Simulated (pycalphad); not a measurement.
All values are pycalphad results on the COST 507 light-alloy database (1999) (1 atm), not direct measurements. These are 1990s assessments: newer ones move some temperatures and phases. Diffusion is slow at the low end, where real alloys seldom reach equilibrium.

Question: How does the equilibrium phase assembly of Al-29.93W (wt.%) change on cooling from 1850 K to 500 K?

Answer: 
| T (K) | phases above | phases below |
|---|---|---|
| 1542.2 | LIQUID | AL4W + LIQUID |
| 1150 ± 1 | AL4W + LIQUID | AL5W + LIQUID |
| 969.5 | AL5W + LIQUID | AL12W + LIQUID |
| 933.5 | AL12W + LIQUID | AL12W + FCC_A1 |
Changes were sought between steps of 25 K, so a narrower field can be missed.

Database names, with the compositions (at.%) that they take in these runs: AL4W: Al 80 W 20; AL5W: Al 83 W 17; AL12W: Al 92 W 8. FCC_A1 is fcc.
